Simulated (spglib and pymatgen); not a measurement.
## Ca(BO$_{2}$)$_{3}$: a form to analyse

The cell below is in an arbitrary setting: basis, origin, orientation and order of atoms are not standard.

```xyz
40
Lattice="-13.7174 7.0288 -4.4630 13.7174 7.0288 0.0000 0.0000 7.0288 -4.4630" Properties=species:S:1:pos:R:3 pbc="T T T"
B      2.5187    18.5549    -7.5823
B      6.7066    16.3668    -6.2381
B      1.5351    12.4434    -5.3160
B     -5.3236    11.1121    -5.3160
B     -8.1796    14.6265    -7.5475
B      7.2251    12.8525    -4.0066
B      0.3664    10.7031    -4.0066
B     -9.1631     8.5150    -5.3508
B     -0.1521    14.2174    -6.2381
B     11.4130     8.0117    -0.8878
B     -4.3401     5.0006    -3.1193
B     -1.3208     8.9290    -3.0845
Ca    -4.5678    15.4587    -7.7988
Ca     4.7820     4.9156    -1.1043
Ca     2.2909     8.0968    -3.3358
Ca    -2.0767    11.6112    -5.5673
O     -5.3085     6.1245    -3.3751
O     -0.1233     8.0884    -2.8216
O      7.1963     4.9240    -0.5901
O     -9.1741    15.2134    -8.4035
O      0.3376    11.6027    -5.0532
O      3.1881    15.7982    -5.7547
O      2.5296     4.8277    -1.7090
O     11.7189     9.1996    -1.7599
O      2.2128    12.7140    -3.9914
O     -8.1946     9.6389    -5.6066
O     -5.7735     9.8287    -5.8868
O     10.7436    12.2838    -3.5232
O      6.7354     8.4384    -2.8216
O      3.8849    11.2717    -3.5232
O      1.5502    10.4022    -3.3751
O     -4.3291    11.6990    -6.1720
O      1.0852    13.7268    -5.8868
O      4.8602     7.3271    -1.7599
O     -0.8709    10.2125    -3.6553
O     -2.3154     8.3421    -3.9405
O     10.0468     7.7573    -1.2917
O     -7.7296     6.3143    -3.6553
O     -1.3359    13.9166    -5.6066
O     -4.6459    17.8703    -8.4544
```

Question: Determine the space group and list the independent atoms.

Answer: Orthorhombic, point group mm2, Pearson symbol oP40; the primitive cell holds 40 atoms. Sites, in one of the equivalent choices of origin:

Space group Pna2₁ (No. 33); a = 13.717 Å, b = 7.029 Å, c = 4.463 Å, α = 90.00°, β = 90.00°, γ = 90.00°

```csv
atom,site,symmetry,x,y,z
Ca,4a,1,0.0908,0.2263,0.9940
B,4a,1,0.2689,0.0971,0.3437
B,4a,1,0.0742,0.7142,0.0425
B,4a,1,0.3541,0.3447,0.0503
O,4a,1,0.3552,0.0543,0.4852
O,4a,1,0.2668,0.2251,0.1092
O,4a,1,0.4035,0.3832,0.3471
O,4a,1,0.1787,0.0273,0.4224
O,4a,1,0.0734,0.7612,0.3585
O,4a,1,0.0254,0.3220,0.4520
```

Coordinates from mp-729083 of the Materials Project (computed, not measured). By spglib and pymatgen, symprec 0.01 Å.
